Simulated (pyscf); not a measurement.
Optimised with ωB97X-D3(BJ)/def2-SVP in PySCF.

SMILES: [NH2][Hf]([Cl])([Cl])[Cl]
```xyz
7

N     -0.6609     0.4065    -1.8160
Hf    -0.9605    -1.3082    -0.8423
Cl    -1.8702    -0.7415     1.2390
Cl     1.1137    -2.3896    -0.7675
Cl    -2.4942    -2.6121    -2.0486
H     -1.2173     1.2543    -1.7116
H      0.0460     0.5624    -2.5339
```

Question: What are the homolytic bond dissociation enthalpies (298 K) of H₂N–Hf(Cl)(Cl)–Cl (SMILES [NH2][Hf]([Cl])([Cl])[Cl]) at ωB97M-D3(BJ)/def2-TZVP, weakest first?

Answer: Hf–N to NH₂• + [Cl–Hf(Cl)–Cl]•: 436.5 kJ/mol; H–N to [HN–Hf(Cl)(Cl)–Cl]• + H•: 469.2 kJ/mol; Cl–Hf to [H₂N–Hf(Cl)–Cl]• + Cl•: 501.3 kJ/mol. Ring and multiple bonds, and those that leave no two simple radicals, are not listed. The radicals are drawn with the spin at the cut bond; how far it spreads was not checked. Other isomers of [HN–Hf(Cl)(Cl)–Cl]•, [H₂N–Hf(Cl)–Cl]• were not searched in full and may lie lower. Left out: the spin-orbit lowering of Cl. Open-shell species with a d-block atom are single-reference here; other states, and whether the spin sits on metal or ligand, were not checked. Elements past Kr carry the def2 core potentials, without spin-orbit coupling.
